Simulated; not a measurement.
Input for Nb(S)(Cl)2(Me) (CH3Cl2NbS), SMILES [CH3][Nb](=[S])([Cl])[Cl], multiplicity 1, B3LYP-D3(BJ)/def2-SVP.

Input for the program:
```yaml
crystal:
  periodic: [false, false, false]
  atoms:
    - {symbol: Nb, position_ang: [-0.06473089, 0.00717644, 0.03315274]}
    - {symbol: S, position_ang: [1.62104875, -0.99768676, -0.98444012]}
    - {symbol: Cl, position_ang: [0.53606849, 0.66189394, 2.03968158]}
    - {symbol: Cl, position_ang: [-1.15070900, 1.29279023, -1.37515715]}
    - {symbol: C, position_ang: [-1.35090676, -1.84427473, 0.32618076]}
    - {symbol: H, position_ang: [-1.56367863, -2.34449628, -0.62636829]}
    - {symbol: H, position_ang: [-2.30900121, -1.57418619, 0.78868971]}
    - {symbol: H, position_ang: [-0.85580469, -2.57654609, 0.97545793]}
basis:
  gaussian:
    orbitals: def2-SVP
hamiltonian:
  xc: b3lyp
  dispersion: d3bj
relax: {f_tol: 0.002, max_steps: 200}
```

It prints:

```
WARN dft: RAYON_NUM_THREADS=1 ignored (pool sized by the plan → 1); use --threads N
Functional definition: B3LYP
integrals: 0.07 GiB planned
1186 factors; integrals over basis functions are off by at most 2.8e-4 eV
mean field: 0.61 GiB planned
mean field evaluation 1: about -38504.1753 eV, gradient 5.3e1 eV
mean field evaluation 2: about -38442.2355 eV, gradient 1.7e2 eV
mean field evaluation 4: about -38508.8236 eV, gradient 3.3e1 eV
mean field evaluation 8: about -38511.6084 eV, gradient 2.1e-1 eV
mean field evaluation 16: about -38511.6437 eV, gradient 1.6e-4 eV
mean field -38511.64368261 eV, -1415.2768012062 hartree, gradient 6.6e-6 eV, S^2 0.000000; 0 other end points of the search recorded, 0 dependent functions left out
the calculation of the forces begins
reference -38511.64400695 eV, -1415.2768131255 hartree; 36, 36 occupied and 78, 78 virtual orbitals, 1186 factors
relax step   1: F+E_penalty+E_count = -38512.19889163 eV  Δ(F+E_penalty+E_count) = +0.000e0 eV  max|allowed force component| = 4.327e0 eV/Å  Δτ_max = 0.0000 Å  (33 SCF iters, accepted)
these checks for a lower state are left out or cut short: starts, cluster_reference, orbital_swaps, neighbouring_geometries, increment
integrals: 0.07 GiB planned
1186 factors; integrals over basis functions are off by at most 2.7e-4 eV
mean field: 0.61 GiB planned
mean field -38512.00524392 eV, -1415.2900883392 hartree, gradient 1.7e-5 eV, S^2 0.000000; 0 other end points of the search recorded, 0 dependent functions left out
the calculation of the forces begins
reference -38512.00557308 eV, -1415.2901004358 hartree; 36, 36 occupied and 78, 78 virtual orbitals, 1186 factors
relax step   2: F+E_penalty+E_count = -38512.56656864 eV  Δ(F+E_penalty+E_count) = -3.677e-1 eV  max|allowed force component| = 1.441e0 eV/Å  Δτ_max = 0.1959 Å  (39 SCF iters, accepted)
these checks for a lower state are left out or cut short: starts, cluster_reference, orbital_swaps, neighbouring_geometries, increment
integrals: 0.07 GiB planned
1186 factors; integrals over basis functions are off by at most 2.7e-4 eV
mean field: 0.61 GiB planned
mean field evaluation 32: about -38512.0725 eV, gradient 5.9e-4 eV
mean field -38512.07247615 eV, -1415.2925590783 hartree, gradient 2.4e-5 eV, S^2 0.000000; 0 other end points of the search recorded, 0 dependent functions left out
the calculation of the forces begins
reference -38512.07280497 eV, -1415.2925711620 hartree; 36, 36 occupied and 78, 78 virtual orbitals, 1186 factors
relax step   3: F+E_penalty+E_count = -38512.62905239 eV  Δ(F+E_penalty+E_count) = -6.248e-2 eV  max|allowed force component| = 1.105e-1 eV/Å  Δτ_max = 0.0643 Å  (34 SCF iters, accepted)
these checks for a lower state are left out or cut short: starts, cluster_reference, orbital_swaps, neighbouring_geometries, increment
integrals: 0.07 GiB planned
1186 factors; integrals over basis functions are off by at most 2.7e-4 eV
mean field: 0.61 GiB planned
mean field -38512.07405819 eV, -1415.2926172171 hartree, gradient 1.7e-5 eV, S^2 0.000000; 0 other end points of the search recorded, 0 dependent functions left out
the calculation of the forces begins
reference -38512.07438692 eV, -1415.2926292977 hartree; 36, 36 occupied and 78, 78 virtual orbitals, 1186 factors
relax step   4: F+E_penalty+E_count = -38512.63059369 eV  Δ(F+E_penalty+E_count) = -1.541e-3 eV  max|allowed force component| = 4.182e-2 eV/Å  Δτ_max = 0.0168 Å  (35 SCF iters, accepted)
these checks for a lower state are left out or cut short: starts, cluster_reference, orbital_swaps, neighbouring_geometries, increment
integrals: 0.07 GiB planned
1186 factors; integrals over basis functions are off by at most 2.7e-4 eV
mean field: 0.61 GiB planned
mean field -38512.07431653 eV, -1415.2926267109 hartree, gradient 1.7e-5 eV, S^2 0.000000; 0 other end points of the search recorded, 0 dependent functions left out
the calculation of the forces begins
reference -38512.07464535 eV, -1415.2926387947 hartree; 36, 36 occupied and 78, 78 virtual orbitals, 1186 factors
relax step   5: F+E_penalty+E_count = -38512.63067680 eV  Δ(F+E_penalty+E_count) = -8.311e-5 eV  max|allowed force component| = 4.100e-2 eV/Å  Δτ_max = 0.0248 Å  (35 SCF iters, accepted)
these checks for a lower state are left out or cut short: starts, cluster_reference, orbital_swaps, neighbouring_geometries, increment
integrals: 0.07 GiB planned
1186 factors; integrals over basis functions are off by at most 2.7e-4 eV
mean field: 0.61 GiB planned
mean field -38512.07447684 eV, -1415.2926326022 hartree, gradient 2.3e-5 eV, S^2 0.000000; 0 other end points of the search recorded, 0 dependent functions left out
the calculation of the forces begins
reference -38512.07480566 eV, -1415.2926446861 hartree; 36, 36 occupied and 78, 78 virtual orbitals, 1186 factors
relax step   6: F+E_penalty+E_count = -38512.63101829 eV  Δ(F+E_penalty+E_count) = -3.415e-4 eV  max|allowed force component| = 9.297e-3 eV/Å  Δτ_max = 0.0108 Å  (28 SCF iters, accepted)
these checks for a lower state are left out or cut short: starts, cluster_reference, orbital_swaps, neighbouring_geometries, increment
integrals: 0.07 GiB planned
1186 factors; integrals over basis functions are off by at most 2.7e-4 eV
mean field: 0.61 GiB planned
mean field -38512.07457481 eV, -1415.2926362024 hartree, gradient 6.3e-5 eV, S^2 0.000000; 0 other end points of the search recorded, 0 dependent functions left out
the calculation of the forces begins
reference -38512.07490362 eV, -1415.2926482862 hartree; 36, 36 occupied and 78, 78 virtual orbitals, 1186 factors
relax step   7: F+E_penalty+E_count = -38512.63102981 eV  Δ(F+E_penalty+E_count) = -1.152e-5 eV  max|allowed force component| = 1.895e-3 eV/Å  Δτ_max = 0.0016 Å  (23 SCF iters, accepted)
integrals: 0.07 GiB planned
1186 factors; integrals over basis functions are off by at most 2.7e-4 eV
mean field: 0.61 GiB planned
mean field evaluation 64: about -38506.9705 eV, gradient 4.2e1 eV
mean field -38512.07457481 eV, -1415.2926362024 hartree, gradient 6.3e-5 eV, S^2 0.000000; 1 other end points of the search recorded, 0 dependent functions left out
the calculation of the forces begins
reference -38512.07490362 eV, -1415.2926482862 hartree; 36, 36 occupied and 78, 78 virtual orbitals, 1186 factors
Total energy: -38512.63135862 eV, -1415.3130976303 hartree
Atom 0 at    -0.070944    -0.144787     0.008255 Å, force    -0.000585    -0.001212     0.000207 eV/Å
Atom 1 at     1.635194    -0.986937    -0.967022 Å, force    -0.000002     0.000161     0.000073 eV/Å
Atom 2 at     0.486844     0.664845     2.084465 Å, force    -0.000208     0.000208    -0.000668 eV/Å
Atom 3 at    -1.197877     1.282035    -1.395820 Å, force     0.000266    -0.000040     0.000505 eV/Å
Atom 4 at    -1.330115    -1.831262     0.318918 Å, force     0.000938     0.001895     0.000164 eV/Å
Atom 5 at    -1.591892    -2.299647    -0.644615 Å, force     0.000013    -0.000295     0.000376 eV/Å
Atom 6 at    -2.247408    -1.478829     0.824852 Å, force    -0.000035    -0.000381    -0.000130 eV/Å
Atom 7 at    -0.821517    -2.580747     0.948164 Å, force    -0.000387    -0.000336    -0.000527 eV/Å
Dipole moment:    -0.336533    -0.181272     0.130799 e Å
```

Self-consistency was reached.

Cost: roughly 60 core-seconds.
